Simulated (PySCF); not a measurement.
Gas-phase reaction: SiCl3F + F + SiH2 ⇌ 2 SiHF + 3 Cl

Method: PySCF energies plus ideal-gas RRHO corrections (1 bar). † marks an energy on the PBE0/def2-TZVP geometry and frequencies; other levels use their own. MP2 and CCSD(T) freeze the core. 6-31G* has spherical d functions here. Open shells (unrestricted): F (multiplicity 2, electronic degeneracy 6), Cl (multiplicity 2, electronic degeneracy 6); the rest are closed-shell singlets. Spin-orbit splitting is ignored; it lowers the true energy and changes the entropy of F, Cl. B3LYP is the form with VWN-RPA correlation. SiHF: computed as isolated molecules; such fragments, hydroxides, amides, oligomers or adducts are transient or little studied in the gas. MP2 isn't extrapolated to the basis-set limit; its ΔH°(298 K) is 574.2 kJ in def2-SVP and 627.0 kJ in def2-TZVPP. CCSD(T) isn't extrapolated to the basis-set limit; its ΔH°(298 K) is 542.5 kJ in def2-SVP and 583.9 kJ in def2-TZVPP. The harmonic model lacks anharmonicity and excited electronic states, which grow with temperature; levels with a mode under 35 cm⁻¹ are left out.

```csv
level,"ΔE electronic, kJ","ΔH°(298 K), kJ","ΔS°(298 K), J/K","ΔG°(2000 K), kJ"
B3LYP/6-31G*,535,530,283,-22
BLYP/def2-TZVP†,518,513,283,-40
CCSD(T)/def2-SVP†,547,542,283,-10
MP2/def2-TZVPP†,632,627,283,74
PBE0/def2-QZVP†,623,618,283,66
PBE0/def2-TZVP,628,624,283,71
```
ΔH° is lowest at BLYP/def2-TZVP† and highest at MP2/def2-TZVPP†. No reference value is set beside these.
